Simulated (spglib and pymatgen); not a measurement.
**SmPPt in P-6m2**

Space group P-6m2 (No. 187); a = b = 4.147 Å, c = 3.990 Å, α = β = 90.00°, γ = 120.00°

| atom | site | symmetry | x | y | z |
|---|---|---|---|---|---|
| Sm | 1a | -6m2 | 0.0000 | 0.0000 | 0.0000 |
| P | 1f | -6m2 | 0.6667 | 0.3333 | 0.5000 |
| Pt | 1d | -6m2 | 0.3333 | 0.6667 | 0.5000 |

Question: Decompose the zone-centre vibrations into irreducible representations and say which are IR or Raman active.

Answer: Point group -6m2, 3 atoms in the primitive cell, 9 modes. Γ = 3E' + 3A2''. Acoustic: E' + A2''. IR active: 2E' + 2A2''. Raman active: 2E'. Silent: none. (Labels as in phonopy's character tables, standard setting.)

Structure: Materials Project mp-10738, relaxed with DFT. Worked out with spglib and pymatgen to 0.01 Å.
